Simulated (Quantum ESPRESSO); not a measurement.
# Voltage at the next charge: Ta2NO2 MXene, 1 layer against an electrode

**Set-up.** Quantum ESPRESSO 7.5, PBE, GBRV ultrasoft; ESM with bc3, a metal electrode 5.19 Å above the top atoms; cell area 8.517 Å²; ions fixed. V is the potential energy of an electron at the electrode over the slab's Fermi level, divided by e, so that it equals the work function at zero charge; positive charge removes electrons.

| charge (e a cell) | V (V) |
| --- | --- |
| 0 | 5.271 |
| 0.0129 | 6.567 |
| 0.0259 | 7.878 |

One more run was made and is withheld. What is V at a charge of 0.0517 e, and what capacitance do the rows imply?

By hand: The last two rows give dV/dq = (7.878 − 6.567)/(0.0259 − 0.0129) = 100.8 V/e, so C = 1602/(8.517 × 100.8) = 1.87 µF/cm², an effective gap of 8.854/1.87 = 4.75 Å. At constant C, V = 7.878 + 100.8 × 0.0258 = 10.48 V.

**The withheld run.** V = 10.492 V; the estimate misses by −0.01 V, 0.5 % of the step. Over the three intervals C goes 1.87, 1.87 and 1.86 µF/cm².

**Limits.** Vacuum fills the gap; a dielectric or electrolyte would change C. The slab is thin.

Wall times in the study that this comes from, which may hold more runs than are used here (Quantum ESPRESSO's pw.x, SCF, PBE, Ta2NO2, 5 atoms, k-mesh 24×24×1, cutoff 40 Ry): 4 runs, 1.9 to 2.2 min each, on 4 MPI ranks of Arm Neoverse V2, shared host.
